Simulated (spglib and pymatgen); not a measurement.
# PrCo3P2 in Pmmn

Space group Pmmn, origin choice 1 (No. 59); a = 3.775 Å, b = 10.681 Å, c = 12.410 Å, α = 90.00°, β = 90.00°, γ = 90.00°

```tsv
atom	site	symmetry	x	y	z
Pr	2b	mm2	0.5000	0.0000	0.4782
Pr	4e	m..	0.5000	0.1840	0.2060
Co	2a	mm2	0.0000	0.0000	0.8422
Co	2a	mm2	0.0000	0.0000	0.2945
Co	2b	mm2	0.5000	0.0000	0.0130
Co	4e	m..	0.0000	0.1665	0.0036
Co	4e	m..	0.0000	0.2032	0.5694
Co	4e	m..	0.0000	0.3824	0.2898
P	2a	mm2	0.0000	0.0000	0.1129
P	2a	mm2	0.0000	0.0000	0.6612
P	4e	m..	0.0000	0.1953	0.3861
P	4e	m..	0.0000	0.3493	0.1040
```

What layers does a cut along (100) meet, and what is the surface unit cell?

Surface mesh 10.681 Å × 12.410 Å, angle 90.0°, area 132.54 Å². The stacking repeats (up to a lateral shift) every 3.775 Å. Layers (atoms within 0.1 Å grouped), per mesh:

```tsv
layer	height (Å)	atoms	gap to next (Å)
1	0.00	Co9 P6 Pr3	1.89
2	1.89	Co9 P6 Pr3	1.89
```

Coordinates from mp-1204360 of the Materials Project (computed, not measured). Analysis: spglib and pymatgen, 0.01 Å.
